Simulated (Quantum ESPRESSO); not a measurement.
Quantum ESPRESSO 7.5, DFT, PBE, plane waves, SSSP 1.1.2 efficiency PBE: bcc Fe with 1 Cu on Fe sites (Fe7Cu), unrelaxed at the host's lattice constant, 8 atoms, spin-polarised from a ferromagnetic start (nspin = 2, starting_magnetization 0.3 on Fe). Basis and mesh were picked for this test and aren't claimed converged.

- cell = 4.96, 4.96, 4.96 Å; 109.5, 109.5, 109.5°
- task = scf
- k mesh = 3×3×3
- ecutwfc = 45 Ry
- ecutrho = 360 Ry
- occupations = smearing
- smearing = mv
- degauss = 0.02 Ry
- conv_thr = 8e-09 Ry
- tprnfor = true
- tstress = false
- k-point pools (-nk) = 8
- diagonalization = david (default)
- k-points computed (for each spin) = 4
- bands = 79
- electrons = 131
- G-vectors of the density = 73093
- FFT grid = 60×60×60
- symmetry operations = 48

Settings of this run: mixing_mode = local-TF, mixing_beta = 0.1, mixing_ndim = 8; 8 ranks.

| SCF iteration | band solver's avg # of iterations (first pass) | estimated scf accuracy (Ry) |
|---|---|---|
| 1 | 2.0 | 3.88314510 |
| 2 | 1.6 | 2.98139548 |
| 3 | 2.1 | 0.70243610 |
| 4 | 2.0 | 1.56880634 |
| 5 | 1.0 | 2.02145121 |
| 6 | 1.0 | 1.43008582 |
| 7 | 1.1 | 0.41361603 |
| 8 | 2.0 | 0.00942837 |
| 9 | 3.2 | 0.00974718 |
| 10 | 1.1 | 0.01203199 |
| 11 | 1.8 | 0.01300541 |
| 12 | 3.0 | 0.03220140 |
| 13 | 4.8 | 0.96181482 |
| 14 | 4.4 | 0.15901525 |
| … | … | … |
| 25 | 1.0 | 0.09547289 |
| 26 | 3.4 | 0.01135830 |
| 27 | 2.1 | 0.03968498 |
| 28 | 1.0 | 0.06112417 |
| 29 | 1.5 | 0.02640866 |
| 30 | 3.2 | 0.00531156 |
| 31 | 1.5 | 0.00114370 |
| 32 | 2.0 | 0.00076259 |
| … | … | … |
| 41 | 4.4 | 0.00000016 |
| 42 | 2.6 | 0.00000010 |
| 43 | 2.0 | 0.00000007 |
| 44 | 1.1 | 0.00000006 |
| 45 | 2.0 | 0.00000004 |
| 46 | 2.5 | 0.00000003 |
| 47 | 2.0 | 8.5E-09 |
| 48 | 2.2 | 5.3E-09 |

It converged after 48 SCF iterations.

Question: The cycle is slow. Which setting should be changed?

Answer: One answer among several that fit: mixing_beta = 0.7 (12 SCF iterations), all else kept. The other changes of this size gave: mixing_beta = 0.4 (16); mixing_beta = 0.2 (21); mixing_mode = TF (35); mixing_mode = plain (36). The first change moves the result by: energy under 0.001 meV/atom, absolute magnetization equal as printed. Counts are of single runs.
